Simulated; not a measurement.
Input (B3LYP-D3(BJ)/def2-TZVP):

Input for the program:
```yaml
crystal:
  periodic: [false, false, false]
  atoms:
    - {symbol: C, position_ang: [2.00825139, -0.01316712, -0.44438035]}
    - {symbol: Se, position_ang: [1.12808946, -0.98010020, 0.83431217]}
    - {symbol: C, position_ang: [-0.57253819, 0.02900660, 0.83734187]}
    - {symbol: C, position_ang: [-1.31228707, -0.11477949, -0.47758129]}
    - {symbol: H, position_ang: [1.83890660, 1.05039020, -0.47499661]}
    - {symbol: H, position_ang: [2.98721038, -0.36964043, -0.71106366]}
    - {symbol: H, position_ang: [-0.31471269, 1.07072279, 1.03873723]}
    - {symbol: H, position_ang: [-1.15488696, -0.36306920, 1.67198701]}
    - {symbol: H, position_ang: [-1.58958932, -1.15250644, -0.65196460]}
    - {symbol: H, position_ang: [-0.68396512, 0.21637598, -1.30214430]}
    - {symbol: H, position_ang: [-2.21787125, 0.48934671, -0.46357125]}
basis:
  gaussian:
    orbitals: def2-TZVP
hamiltonian:
  xc: b3lyp
  dispersion: d3bj
magnetization: {spin_polarized: true, initial_magnetization: 1}
relax: {f_tol: 0.002, max_steps: 150}
```

End of the output:

```
these checks for a lower state are left out or cut short: starts, cluster_reference, orbital_swaps, neighbouring_geometries, increment
integrals: 0.10 GiB planned
1257 factors; their error is unknown
mean field: 1.30 GiB planned
mean field evaluation 64: about -68575.4328 eV, gradient 4.1e-1 eV
mean field -68575.73412619 eV, -2520.1117468354 hartree, gradient 9.2e-6 eV, S^2 0.755631; 0 other end points of the search recorded, 0 dependent functions left out
the calculation of the forces begins
reference -68575.73438833 eV, -2520.1117564689 hartree; 30, 29 occupied and 153, 154 virtual orbitals, 1257 factors
relax step   8: F+E_penalty+E_count = -68576.14776181 eV  Δ(F+E_penalty+E_count) = -1.519e-5 eV  max|allowed force component| = 3.861e-3 eV/Å  Δτ_max = 0.0046 Å  (37 SCF iters, accepted)
these checks for a lower state are left out or cut short: starts, cluster_reference, orbital_swaps, neighbouring_geometries, increment
integrals: 0.10 GiB planned
1257 factors; their error is unknown
mean field: 1.30 GiB planned
mean field -68575.73416873 eV, -2520.1117483987 hartree, gradient 9.2e-6 eV, S^2 0.755631; 0 other end points of the search recorded, 0 dependent functions left out
the calculation of the forces begins
reference -68575.73443092 eV, -2520.1117580340 hartree; 30, 29 occupied and 153, 154 virtual orbitals, 1257 factors
relax step   9: F+E_penalty+E_count = -68576.14776825 eV  Δ(F+E_penalty+E_count) = -6.434e-6 eV  max|allowed force component| = 2.981e-3 eV/Å  Δτ_max = 0.0052 Å  (37 SCF iters, accepted)
these checks for a lower state are left out or cut short: starts, cluster_reference, orbital_swaps, neighbouring_geometries, increment
integrals: 0.10 GiB planned
1257 factors; their error is unknown
mean field: 1.31 GiB planned
mean field -68575.73419059 eV, -2520.1117492020 hartree, gradient 9.2e-6 eV, S^2 0.755632; 0 other end points of the search recorded, 0 dependent functions left out
the calculation of the forces begins
reference -68575.73445280 eV, -2520.1117588381 hartree; 30, 29 occupied and 153, 154 virtual orbitals, 1257 factors
relax step  10: F+E_penalty+E_count = -68576.14776986 eV  Δ(F+E_penalty+E_count) = -1.610e-6 eV  max|allowed force component| = 8.125e-4 eV/Å  Δτ_max = 0.0016 Å  (37 SCF iters, accepted)
integrals: 0.10 GiB planned
1257 factors; their error is unknown
mean field: 1.31 GiB planned
mean field evaluation 96: about -68575.3902 eV, gradient 2.5e0 eV
mean field -68575.73419059 eV, -2520.1117492020 hartree, gradient 9.2e-6 eV, S^2 0.755632; 1 other end points of the search recorded, 0 dependent functions left out
the calculation of the forces begins
reference -68575.73445280 eV, -2520.1117588381 hartree; 30, 29 occupied and 153, 154 virtual orbitals, 1257 factors
Total energy: -68576.14803207 eV, -2520.1269575959 hartree
Atom 0 at     2.079792     0.000624    -0.372667 Å, force    -0.000001    -0.000191     0.000013 eV/Å
Atom 1 at     1.118260    -1.013118     0.844674 Å, force     0.000059    -0.000397    -0.000166 eV/Å
Atom 2 at    -0.562114     0.020549     0.824338 Å, force    -0.000813     0.000595     0.000637 eV/Å
Atom 3 at    -1.333422    -0.102215    -0.478570 Å, force     0.000364    -0.000367    -0.000692 eV/Å
Atom 4 at     1.772351     1.009815    -0.602221 Å, force     0.000025     0.000569    -0.000197 eV/Å
Atom 5 at     3.064219    -0.346949    -0.643535 Å, force    -0.000150    -0.000003     0.000171 eV/Å
Atom 6 at    -0.293347     1.052972     1.045262 Å, force     0.000233     0.000017    -0.000197 eV/Å
Atom 7 at    -1.130428    -0.367117     1.669269 Å, force    -0.000012    -0.000244     0.000714 eV/Å
Atom 8 at    -1.610840    -1.138246    -0.675030 Å, force    -0.000083    -0.000022    -0.000087 eV/Å
Atom 9 at    -0.739545     0.251268    -1.321617 Å, force    -0.000272     0.000023    -0.000506 eV/Å
Atom 10 at    -2.248318     0.494995    -0.433226 Å, force     0.000648     0.000018     0.000310 eV/Å
Dipole moment:    -0.249782     0.172399     0.003689 e Å
```

It need not be the lowest isomer of its formula.
